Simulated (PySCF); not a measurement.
Constitutional and geometric isomers with formula C2H6N2O. Gas-phase values, no solvent. One relaxed conformer stands for each flexible species; it need not be the lowest. Strings in code marks are SMILES. Quantity: electronic energy of isomers of C2H6N2O relative to `[H]/N=C(\O)NC` (C–N–C–O torsion -171°, N–C–O–H torsion -2°). Level 1: PBE-D3(BJ)/def2-TZVP // r2SCAN-D4/def2-TZVP (PySCF). Level 2: r2SCAN-D4/def2-TZVP (PySCF).

```
case             level 1 (kcal/mol)  level 2 (kcal/mol)
---------------  ------------------  ------------------
`[H]/N=C(\N)CO`                 6.2                 6.9
`[H]/N=C/NCO`                   6.3            withheld
`NC/N=C\O`                      7.1                 9.2
`NC/N=C/O`                      8.9                10.4
`N/C=N/CO`                      9.2                10.6
`N/C=N\CO`                      9.6                10.8
```

### Question
Fit level 2 = a + b·x to the 5 complete rows by least squares, with x = level 1 in kcal/mol. Give a, b and the rms residual, and predict the withheld value.

### Answer
Means of the 5 rows: x̄ = 8.2, ȳ = 9.58 kcal/mol. Σ(x − x̄)² = 8.66 and Σ(x − x̄)(y − ȳ) = 9.08, so b = 1.048 and a = ȳ − b·x̄ = 0.99 kcal/mol. The rms residual is 0.45 kcal/mol. At x = 6.3 the line gives 7.6 kcal/mol. The run for `[H]/N=C/NCO` gave 7.4 kcal/mol, so the line is off by 0.2 kcal/mol, within twice the rms residual.

Codes: PySCF.
